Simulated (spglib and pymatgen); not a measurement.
Lu4Ni2C5 in Pmm2

Space group Pmm2 (No. 25); a = 3.5017 Å, b = 11.3098 Å, c = 3.6236 Å, α = β = γ = 90.00°

```json
[
 {"atom": "Lu", "site": "2h", "symmetry": "m..", "x": "0.5000", "y": "0.2026", "z": "0.5000"},
 {"atom": "Lu", "site": "1d", "symmetry": "mm2", "x": "0.5000", "y": "0.5000", "z": "0.7876"},
 {"atom": "Lu", "site": "1a", "symmetry": "mm2", "x": "0.0000", "y": "0.0000", "z": "0.0007"},
 {"atom": "Ni", "site": "2g", "symmetry": "m..", "x": "0.0000", "y": "0.3844", "z": "0.2989"},
 {"atom": "C", "site": "2g", "symmetry": "m..", "x": "0.0000", "y": "0.2275", "z": "0.0020"},
 {"atom": "C", "site": "2g", "symmetry": "m..", "x": "0.0000", "y": "0.3328", "z": "0.7994"},
 {"atom": "C", "site": "1c", "symmetry": "mm2", "x": "0.5000", "y": "0.0000", "z": "0.5099"}
]
```

### Question
Decompose the zone-centre vibrations into irreducible representations and say which are IR or Raman active.

### Answer
Point group mm2, 11 atoms in the primitive cell, 33 modes. Γ = 11A1 + 4A2 + 7B1 + 11B2. Acoustic: A1 + B1 + B2. IR active: 10A1 + 6B1 + 10B2. Raman active: 10A1 + 4A2 + 6B1 + 10B2. Silent: none. (Labels as in phonopy's character tables, standard setting.)

Structure: Materials Project mp-1207163, relaxed with DFT. Analysis: spglib and pymatgen, 0.01 Å.
